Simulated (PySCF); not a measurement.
Gas-phase reaction: ZrOCl2 + 6 HOCl ⇌ ZrCl4.H2O + 4 ClO + 2 H2O

Method: PySCF energies plus ideal-gas RRHO corrections (1 bar). † marks an energy on the PBE0/def2-TZVP geometry and frequencies; other levels use their own. Open shells (unrestricted): ClO (multiplicity 2, electronic degeneracy 4); the rest are closed-shell singlets. Spin-orbit splitting is ignored; it lowers the true energy and changes the entropy of ClO. B3LYP is the form with VWN-RPA correlation. Zr: scalar-relativistic def2 core potential, no spin-orbit coupling. Adducts (ZrCl4.H2O) have no counterpoise correction, and HF, PBE, BLYP, B3LYP and PBE0 lack dispersion. ZrOCl2, ZrCl4.H2O: computed as isolated molecules; such fragments, hydroxides, amides, oligomers or adducts are transient or little studied in the gas. The harmonic model lacks anharmonicity and excited electronic states, which grow with temperature; levels with a mode under 35 cm⁻¹ are left out. Soft modes under 120 cm⁻¹ make the harmonic entropy rough for ZrOCl2, ZrCl4.H2O.

ΔH° and ΔS° at 298 K: B3LYP/def2-TZVP† -200 kJ, -31 J/K; PBE/def2-TZVP† -178 kJ, -31 J/K; PBE0/def2-SVP† -203 kJ, -31 J/K; PBE0/def2-TZVP -205 kJ, -31 J/K.

**Question.** With the heat capacities included, give log10 K (1 bar) at 500, 1000, 1400, 1600, 1800 K from B3LYP/def2-TZVP†, PBE/def2-TZVP†, PBE0/def2-SVP†, PBE0/def2-TZVP.

**Answer.** 
```json
[
 {"T (K)": "500", "B3LYP/def2-TZVP†": "19.5", "PBE/def2-TZVP†": "17.2", "PBE0/def2-SVP†": "19.8", "PBE0/def2-TZVP": "20.0"},
 {"T (K)": "1000", "B3LYP/def2-TZVP†": "9.7", "PBE/def2-TZVP†": "8.5", "PBE0/def2-SVP†": "9.9", "PBE0/def2-TZVP": "9.9"},
 {"T (K)": "1400", "B3LYP/def2-TZVP†": "7.0", "PBE/def2-TZVP†": "6.2", "PBE0/def2-SVP†": "7.2", "PBE0/def2-TZVP": "7.2"},
 {"T (K)": "1600", "B3LYP/def2-TZVP†": "6.2", "PBE/def2-TZVP†": "5.5", "PBE0/def2-SVP†": "6.4", "PBE0/def2-TZVP": "6.4"},
 {"T (K)": "1800", "B3LYP/def2-TZVP†": "5.6", "PBE/def2-TZVP†": "5.0", "PBE0/def2-SVP†": "5.7", "PBE0/def2-TZVP": "5.8"}
]
```
